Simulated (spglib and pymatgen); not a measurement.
Simulated powder pattern, Cu Kα, λ = 1.54184 Å (kinematic, ideal powder, no thermal factors, no anomalous dispersion; the 14 strongest lines at most, above 1 %, up to 2θ = 90°):

```json
[
 {"2θ (°)": "13.64", "I/Imax (%)": "79"},
 {"2θ (°)": "22.72", "I/Imax (%)": "17"},
 {"2θ (°)": "29.79", "I/Imax (%)": "14"},
 {"2θ (°)": "37.13", "I/Imax (%)": "33"},
 {"2θ (°)": "41.73", "I/Imax (%)": "24"},
 {"2θ (°)": "43.37", "I/Imax (%)": "100"},
 {"2θ (°)": "43.52", "I/Imax (%)": "88"},
 {"2θ (°)": "44.55", "I/Imax (%)": "57"},
 {"2θ (°)": "46.40", "I/Imax (%)": "16"},
 {"2θ (°)": "48.56", "I/Imax (%)": "14"},
 {"2θ (°)": "73.15", "I/Imax (%)": "18"},
 {"2θ (°)": "74.84", "I/Imax (%)": "28"},
 {"2θ (°)": "76.17", "I/Imax (%)": "17"},
 {"2θ (°)": "77.42", "I/Imax (%)": "16"}
]
```

Q: Which structure gives this pattern?
A. AlP, P6₃mc (No. 186), a = b = 3.8635 Å, c = 6.3414 Å, α = β = 90.00°, γ = 120.00°
B. Mn3Ge, Pm-3m (No. 221), a = b = c = 3.6515 Å, α = β = γ = 90.00°
C. Mn3Al10, P6₃/mmc (No. 194), a = b = 7.4986 Å, c = 7.8284 Å, α = β = 90.00°, γ = 120.00°
D. Mn5Al8, R3m, hexagonal axes (No. 160), a = b = 12.6015 Å, c = 7.6895 Å, α = β = 90.00°, γ = 120.00°

A: C, Mn3Al10, P6₃/mmc (No. 194), a = b = 7.4986 Å, c = 7.8284 Å, α = β = 90.00°, γ = 120.00°

Other candidates: Mn3Ge, DFT-relaxed, Materials Project mp-20139; AlP, DFT-relaxed, Materials Project mp-8880; Mn5Al8, DFT-relaxed, Materials Project mp-1194040.

Structure: Materials Project mp-16511, relaxed with DFT. By spglib and pymatgen, symprec 0.01 Å.
